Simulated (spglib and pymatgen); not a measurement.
## Gd₃Si₂Cl₅O₆: a form to analyse

Gd₃Si₂Cl₅O₆: monoclinic, a = 10.7221 Å, b = 10.5531 Å, c = 11.8745 Å, α = 90.00°, β = 103.07°, γ = 90.00°.

Task: Compute d for (110) and (-2 3 0) and their interplanar angle.

Result: d(110) = 7.423 Å, d(-2 3 0) = 2.918 Å, angle between normals 79.3°; both lie in the zone [001].

Task: Give the spacings of the planes (3 -2 3) and (-1 0 2) and the angle between them.

Result: d(3 -2 3) = 2.135 Å, d(-1 0 2) = 5.627 Å, angle between normals 74.0°; both lie in the zone [-4 -9 -2].

Task: Compute d for (3 2 -1) and (-1 1 3) and their interplanar angle.

Result: d(3 2 -1) = 2.953 Å, d(-1 1 3) = 3.672 Å, angle between normals 98.3°; both lie in the zone [7 -8 5].

The structure is the DFT-relaxed one (GGA, GGA+U or r2SCAN) of Materials Project entry mp-560513. Analysis: spglib and pymatgen, 0.01 Å.
